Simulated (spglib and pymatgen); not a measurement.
This cell was written in a non-standard basis with a shifted origin.

```yaml
crystal:
  lattice:
    - [5.84165, 10.77208, -6.91996]
    - [2.72874, -1.28796, 2.56538]
    - [5.06732, 3.32369, -9.83582]
  atoms:
    - { symbol: Eu, position: [0.98252, 0.92676, 0.93736] }
    - { symbol: Eu, position: [0.25280, 0.69518, 0.93550] }
    - { symbol: Eu, position: [0.48252, 0.69518, 0.20578] }
    - { symbol: Eu, position: [0.75280, 0.92676, 0.66708] }
    - { symbol: Ge, position: [0.28009, 0.38163, 0.59466] }
    - { symbol: Ge, position: [0.84364, 0.62718, 0.27666] }
    - { symbol: Ge, position: [0.34364, 0.99476, 0.14424] }
    - { symbol: Ge, position: [0.39168, 0.99476, 0.59620] }
    - { symbol: Ge, position: [0.95523, 0.24031, 0.27820] }
    - { symbol: Ge, position: [0.89168, 0.62718, 0.72862] }
    - { symbol: Ge, position: [0.45523, 0.38163, 0.91952] }
    - { symbol: Ge, position: [0.78009, 0.24031, 0.95334] }
    - { symbol: Li, position: [0.62504, 0.17163, 0.53971] }
    - { symbol: Li, position: [0.11028, 0.17163, 0.55447] }
    - { symbol: Li, position: [0.61028, 0.45031, 0.33315] }
    - { symbol: Li, position: [0.12504, 0.45031, 0.31839] }
```

Q: Find the space group, the conventional cell and the occupied Wyckoff positions.

A: Orthorhombic, point group mmm, Pearson symbol oP16; the primitive cell holds 16 atoms. Sites, in one of the equivalent choices of origin:

Space group Pnma (No. 62); a = 8.0362 Å, b = 3.9606 Å, c = 10.8527 Å, α = β = γ = 90.00°

```json
[
 {"atom": "Li", "site": "4c", "symmetry": ".m.", "x": "0.4926", "y": "0.2500", "z": "0.1107"},
 {"atom": "Eu", "site": "4c", "symmetry": ".m.", "x": "0.1351", "y": "0.2500", "z": "0.8658"},
 {"atom": "Ge", "site": "4c", "symmetry": ".m.", "x": "0.2260", "y": "0.2500", "z": "0.5662"},
 {"atom": "Ge", "site": "4c", "symmetry": ".m.", "x": "0.1624", "y": "0.2500", "z": "0.1793"}
]
```

Structure: Materials Project mp-1106100, relaxed with DFT. Worked out with spglib and pymatgen to 0.01 Å.
